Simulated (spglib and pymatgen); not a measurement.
Space group Pnma (No. 62); a = 10.6063 Å, b = 4.0579 Å, c = 13.6668 Å, α = β = γ = 90.00°

| atom | site | symmetry | x | y | z |
|---|---|---|---|---|---|
| Ho | 4c | .m. | 0.0219 | 0.2500 | 0.2444 |
| Cu | 4c | .m. | 0.2350 | 0.2500 | 0.7218 |
| Pb | 4c | .m. | 0.2765 | 0.2500 | 0.0061 |
| Se | 4c | .m. | 0.0450 | 0.2500 | 0.6150 |
| Se | 4c | .m. | 0.0875 | 0.7500 | 0.1077 |
| Se | 4c | .m. | 0.2686 | 0.2500 | 0.3305 |

List all atoms of the conventional cell.

24 atoms, in fractional coordinates:

| atom | x | y | z |
|---|---|---|---|
| Ho | 0.0219 | 0.2500 | 0.2444 |
| Ho | 0.4781 | 0.7500 | 0.7444 |
| Ho | 0.5219 | 0.2500 | 0.2556 |
| Ho | 0.9781 | 0.7500 | 0.7556 |
| Cu | 0.2350 | 0.2500 | 0.7218 |
| Cu | 0.2650 | 0.7500 | 0.2218 |
| Cu | 0.7350 | 0.2500 | 0.7782 |
| Cu | 0.7650 | 0.7500 | 0.2782 |
| Pb | 0.2235 | 0.7500 | 0.5061 |
| Pb | 0.2765 | 0.2500 | 0.0061 |
| Pb | 0.7235 | 0.7500 | 0.9939 |
| Pb | 0.7765 | 0.2500 | 0.4939 |
| Se | 0.0450 | 0.2500 | 0.6150 |
| Se | 0.4550 | 0.7500 | 0.1150 |
| Se | 0.5450 | 0.2500 | 0.8850 |
| Se | 0.9550 | 0.7500 | 0.3850 |
| Se | 0.0875 | 0.7500 | 0.1077 |
| Se | 0.4125 | 0.2500 | 0.6077 |
| Se | 0.5875 | 0.7500 | 0.3923 |
| Se | 0.9125 | 0.2500 | 0.8923 |
| Se | 0.2314 | 0.7500 | 0.8305 |
| Se | 0.2686 | 0.2500 | 0.3305 |
| Se | 0.7314 | 0.7500 | 0.6695 |
| Se | 0.7686 | 0.2500 | 0.1695 |

The structure is the DFT-relaxed one (GGA, GGA+U or r2SCAN) of Materials Project entry mp-6244. Analysis: spglib and pymatgen, 0.01 Å.
